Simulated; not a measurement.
A run for the program: R-PBE/def2-TZVPP on CH6Si2 (SMILES C[Si][SiH3]), a point of a torsion scan.

Input for the program:
```yaml
crystal:
  periodic: [false, false, false]
  atoms:
    - {symbol: C, position_ang: [1.75715599, -0.07026596, 0.03152572]}
    - {symbol: Si, position_ang: [0.32115308, 0.67676242, -1.01783288]}
    - {symbol: Si, position_ang: [-1.62059187, 0.07514437, 0.04659068]}
    - {symbol: H, position_ang: [1.67823958, -1.15500531, 0.09355940]}
    - {symbol: H, position_ang: [2.73377628, 0.15915246, -0.38990111]}
    - {symbol: H, position_ang: [1.74522801, 0.31684344, 1.04974713]}
    - {symbol: H, position_ang: [-1.86230744, -0.70898647, 1.27190706]}
    - {symbol: H, position_ang: [-2.42469138, -0.62729407, -0.97267066]}
    - {symbol: H, position_ang: [-2.33414929, 1.34117540, 0.30523375]}
basis:
  gaussian:
    orbitals: def2-TZVPP
hamiltonian:
  xc: {name: PBE}
scf: {lower_state_search: off}
```

What total energy does the run end on?

-620.2954 hartree.
